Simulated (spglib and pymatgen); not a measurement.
**Ce3S4: a form to analyse**

An unreduced description of a crystal follows.

```
CELL_PARAMETERS angstrom
     12.80563    -4.26854    -4.26854
      8.53709     0.00000    -8.53709
      0.00000     0.00000     8.53709
ATOMIC_POSITIONS crystal
  Ce 0.77502 0.71621 0.17629
  Ce 0.27502 0.09121 0.42629
  Ce 0.27502 0.34121 0.17629
  Ce 0.77502 0.21621 0.42629
  Ce 0.02502 0.09121 0.05129
  Ce 0.52502 0.34121 0.05129
  S  0.12396 0.26833 0.20235
  S  0.62396 0.26833 0.70235
  S  0.12396 0.61727 0.70235
  S  0.92608 0.31515 0.55129
  S  0.42608 0.81515 0.55129
  S  0.92608 0.16409 0.74917
  S  0.42608 0.16409 0.74917
  S  0.62396 0.11727 0.20235
```

### Question
What is the symmetry of this crystal? Give space group, standard cell and sites.

### Answer
Cubic, point group -43m, Pearson symbol cI28; the primitive cell holds 14 atoms. Sites, in one of the equivalent choices of origin:

Space group I-43d (No. 220); a = b = c = 8.537 Å, α = β = γ = 90.00°

```tsv
atom	site	symmetry	x	y	z
Ce	12b	-4..	0.1250	0.5000	0.2500
S	16c	.3.	0.1745	0.1745	0.1745
```

Structure: Materials Project mp-1382, relaxed with DFT. (spglib and pymatgen; tolerance 0.01 Å.)
